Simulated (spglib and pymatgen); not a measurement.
Tb: trigonal, a = 3.6071 Å, b = 3.6071 Å, c = 25.7643 Å, α = 90.00°, β = 90.00°, γ = 120.00°.

Give the spacings of the planes (-1 2 -1) and (3 -2 -1) and the angle between them.

d(-1 2 -1) = 1.799 Å, d(3 -2 -1) = 1.179 Å, angle between normals 130.5°; both lie in the zone [-1 -1 -1].

Compute d for (-2 2 1) and (233) and their interplanar angle.

d(-2 2 1) = 1.559 Å, d(233) = 0.714 Å, angle between normals 83.2°; both lie in the zone [3 8 -10].

Compute d for (3 1 -1) and (1 2 -2) and their interplanar angle.

d(3 1 -1) = 0.866 Å, d(1 2 -2) = 1.176 Å, angle between normals 27.1°; both lie in the zone [011].

Structure: Materials Project mp-11698, relaxed with DFT. Worked out with spglib and pymatgen to 0.01 Å.
